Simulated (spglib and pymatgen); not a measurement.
## Y₂Cr₃O₁₂ structure problem

```cif
data_Cr24O96Y16
_chemical_formula_sum 'Y16 Cr24 O96'
_space_group_name_H-M_alt 'Fddd :1'
_space_group_IT_number 70
_space_group_name_Hall 'F 2 2 -1d'
_cell_length_a 6.22097
_cell_length_b 10.09320
_cell_length_c 30.10738
_cell_angle_alpha 90.000
_cell_angle_beta 90.000
_cell_angle_gamma 90.000
loop_
_space_group_symop_operation_xyz
  'x, y, z'
  '-x, -y, z'
  'x, -y, -z'
  '-x, y, -z'
  '-x+1/4, -y+1/4, -z+1/4'
  'x+1/4, y+1/4, -z+1/4'
  '-x+1/4, y+1/4, z+1/4'
  'x+1/4, -y+1/4, z+1/4'
  'x, y+1/2, z+1/2'
  '-x, -y+1/2, z+1/2'
  'x, -y+1/2, -z+1/2'
  '-x, y+1/2, -z+1/2'
  '-x+1/4, -y+3/4, -z+3/4'
  'x+1/4, y+3/4, -z+3/4'
  '-x+1/4, y+3/4, z+3/4'
  'x+1/4, -y+3/4, z+3/4'
  'x+1/2, y, z+1/2'
  '-x+1/2, -y, z+1/2'
  'x+1/2, -y, -z+1/2'
  '-x+1/2, y, -z+1/2'
  '-x+3/4, -y+1/4, -z+3/4'
  'x+3/4, y+1/4, -z+3/4'
  '-x+3/4, y+1/4, z+3/4'
  'x+3/4, -y+1/4, z+3/4'
  'x+1/2, y+1/2, z'
  '-x+1/2, -y+1/2, z'
  'x+1/2, -y+1/2, -z'
  '-x+1/2, y+1/2, -z'
  '-x+3/4, -y+3/4, -z+1/4'
  'x+3/4, y+3/4, -z+1/4'
  '-x+3/4, y+3/4, z+1/4'
  'x+3/4, -y+3/4, z+1/4'
loop_
_atom_site_label
_atom_site_type_symbol
_atom_site_symmetry_multiplicity
_atom_site_Wyckoff_symbol
_atom_site_fract_x
_atom_site_fract_y
_atom_site_fract_z
_atom_site_occupancy
Y1 Y 16 g 0.00000 0.00000 0.33018 1
Cr1 Cr 8 b 0.50000 0.50000 0.50000 1
Cr2 Cr 16 g 0.00000 0.00000 0.16459 1
O1 O 32 h 0.08916 0.16112 0.05532 1
O2 O 32 h 0.07942 0.34131 0.11583 1
O3 O 32 h 0.15019 0.09439 0.53179 1
```

**Question.** Compute the powder pattern for Cu Kα1 radiation (λ = 1.54056 Å).

**Answer.** Simulated powder pattern, Cu Kα1, λ = 1.54056 Å (kinematic, ideal powder, no thermal factors, no anomalous dispersion; the 30 strongest lines at most, above 1 %, up to 2θ = 90°):

| 2θ (°) | d (Å) | I/Imax (%) | hkl |
|---|---|---|---|
| 11.75 | 7.527 | 16 | (004) |
| 16.99 | 5.216 | 15 | (111) |
| 18.53 | 4.785 | 13 | (022) |
| 22.34 | 3.977 | 12 | (115) |
| 23.62 | 3.763 | 4.7 | (008) |
| 25.00 | 3.558 | 100 | (026) |
| 33.82 | 2.648 | 30 | (220) |
| 33.88 | 2.644 | 30 | (206) |
| 35.55 | 2.523 | 6.1 | (040) |
| 35.76 | 2.509 | 5.5 | (0 0 12) |
| 38.41 | 2.342 | 9.5 | (226) |
| 40.67 | 2.217 | 5.6 | (139) |
| 41.67 | 2.166 | 3.9 | (228) |
| 49.92 | 1.825 | 26 | (246) |
| 50.04 | 1.821 | 25 | (2 2 12) |
| 51.31 | 1.779 | 16 | (0 4 12) |
| 57.76 | 1.595 | 4.8 | (066) |
| 58.05 | 1.588 | 4.3 | (0 2 18) |
| 62.74 | 1.480 | 8.0 | (260) |
| 63.05 | 1.473 | 7.2 | (2 0 18) |
| 65.44 | 1.425 | 8.8 | (426) |
| 71.15 | 1.324 | 5.3 | (440) |
| 71.28 | 1.322 | 5.1 | (4 0 12) |
| 74.37 | 1.275 | 4.9 | (2 6 12) |
| 74.53 | 1.272 | 4.7 | (2 4 18) |
| 81.00 | 1.186 | 4.6 | (0 6 18) |
| 85.14 | 1.139 | 5.0 | (286)+(462) |
| 85.60 | 1.134 | 4.0 | (2 2 24) |
| 87.54 | 1.113 | 5.2 | (466) |
| 87.79 | 1.111 | 4.8 | (4 2 18) |

Structure: Materials Project mp-1362204, relaxed with DFT. Worked out with spglib and pymatgen to 0.01 Å.
